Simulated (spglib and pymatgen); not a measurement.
## Cs$_{2}$HfI$_{6}$ structure problem

```cif
data_Cs8Hf4I24
_chemical_formula_sum 'Cs8 Hf4 I24'
_space_group_name_H-M_alt 'Fm-3m'
_space_group_IT_number 225
_space_group_name_Hall '-F 4 2 3'
_cell_length_a 11.79554
_cell_length_b 11.79554
_cell_length_c 11.79554
_cell_angle_alpha 90.000
_cell_angle_beta 90.000
_cell_angle_gamma 90.000
loop_
_atom_site_label
_atom_site_type_symbol
_atom_site_symmetry_multiplicity
_atom_site_Wyckoff_symbol
_atom_site_fract_x
_atom_site_fract_y
_atom_site_fract_z
_atom_site_occupancy
Cs1 Cs 8 c 0.25000 0.25000 0.25000 1
Hf1 Hf 4 a 0.00000 0.00000 0.00000 1
I1 I 24 e 0.00000 0.00000 0.24109 1
```

Question: With the formal charges Cs +1, Hf +4, I -1, give the electrostatic site potentials and the Ewald energy per formula unit.

Answer: Ewald energy -80.78 eV per Cs2HfI6 (-7794 kJ/mol). Potentials: Cs (8c) -6.57 V, Hf (4a) -24.49 V, I (24e) 8.41 V (zero of potential: the cell average). This is the point-charge term alone, without repulsion, polarisation or covalency.

Coordinates from mp-29398 of the Materials Project (computed, not measured). (spglib and pymatgen; tolerance 0.01 Å.)
